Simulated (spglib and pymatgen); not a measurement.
Film: Cs2KInBr6, Fm-3m (No. 225), a = b = c = 11.7725 Å, α = β = γ = 90.00°.

Substrate: ZnO, P6₃mc (No. 186), a = b = 3.2373 Å, c = 5.2221 Å, α = β = 90.00°, γ = 120.00°; face (100).

Task: How well do low-index faces of Cs2KInBr6 match ZnO (100)? Give a small common cell within about 3 % in length and 1 % in angle.

Result: One answer among several that fit: lattice matching after Zur and McGill, cells up to 250 Å², about 3 % in length and 1 % in angle, strain as put on the film; geometry alone, chemistry at the interface ignored.

| film face | film meshes | substrate meshes | area (Å²) | side 1 (Å) | side 2 (Å) | angle (°) | strain 1 (%) | strain 2 (%) |
|---|---|---|---|---|---|---|---|---|
| (001) | none | – | – | – | – | – | – | – |
| (110) | none | – | – | – | – | – | – | – |
| (111) | none | – | – | – | – | – | – | – |
| (211) | 1 | 10 | 169.1 | 8.32 | 20.33 | 89.3 | -0.1 | -0.3 |

ZnO: Coordinates from mp-2133 of the Materials Project (computed, not measured).

The structure is the DFT-relaxed one (GGA, GGA+U or r2SCAN) of Materials Project entry mp-1113046. (spglib and pymatgen; tolerance 0.01 Å.)
